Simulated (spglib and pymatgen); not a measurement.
Film: Er2InAu2, P4/mbm (No. 127), a = b = 7.8355 Å, c = 3.6909 Å, α = β = γ = 90.00°.

Substrate: CaF2, Fm-3m (No. 225), a = b = c = 5.5160 Å, α = β = γ = 90.00°; face (110).

Task: Find a small coincidence cell for low-index faces of Er2InAu2 on CaF2 (110), and its misfit.

Result: One answer among several that fit: lattice matching after Zur and McGill, cells up to 250 Å², about 3 % in length and 1 % in angle, strain as put on the film; geometry alone, chemistry at the interface ignored.

| film face | film meshes | substrate meshes | area (Å²) | side 1 (Å) | side 2 (Å) | angle (°) | strain 1 (%) | strain 2 (%) |
|---|---|---|---|---|---|---|---|---|
| (001) | none | – | – | – | – | – | – | – |
| (100) | 3 | 4 | 86.1 | 7.80 | 11.03 | 90.0 | -0.4 | -0.4 |
| (110) | none | – | – | – | – | – | – | – |
| (101) | none | – | – | – | – | – | – | – |

CaF2: The structure is the DFT-relaxed one (GGA, GGA+U or r2SCAN) of Materials Project entry mp-2741.

Coordinates from mp-1079059 of the Materials Project (computed, not measured). Worked out with spglib and pymatgen to 0.01 Å.
